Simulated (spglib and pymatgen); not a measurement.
# ZrVGe in I4/mmm

```cif
data_Ge4V4Zr4
_chemical_formula_sum 'Zr4 V4 Ge4'
_space_group_name_H-M_alt 'I4/mmm'
_space_group_IT_number 139
_space_group_name_Hall '-I 4 2'
_cell_length_a 3.73502
_cell_length_b 3.73502
_cell_length_c 14.52789
_cell_angle_alpha 90.000
_cell_angle_beta 90.000
_cell_angle_gamma 90.000
loop_
_atom_site_label
_atom_site_type_symbol
_atom_site_symmetry_multiplicity
_atom_site_Wyckoff_symbol
_atom_site_fract_x
_atom_site_fract_y
_atom_site_fract_z
_atom_site_occupancy
Zr1 Zr 4 e 0.00000 0.00000 0.32378 1
V1 V 4 c 0.00000 0.50000 0.00000 1
Ge1 Ge 4 e 0.00000 0.00000 0.12655 1
```

Task: How many optical modes are there at Γ, of which symmetry, and which show in IR and Raman spectra?

Result: Point group 4/mmm, 6 atoms in the primitive cell, 18 modes. Γ = 2A1g + 2Eg + 3A2u + B2u + 4Eu. Acoustic: A2u + Eu. IR active: 2A2u + 3Eu. Raman active: 2A1g + 2Eg. Silent: B2u. (Labels as in phonopy's character tables, standard setting.)

Coordinates from mp-10311 of the Materials Project (computed, not measured). (spglib and pymatgen; tolerance 0.01 Å.)
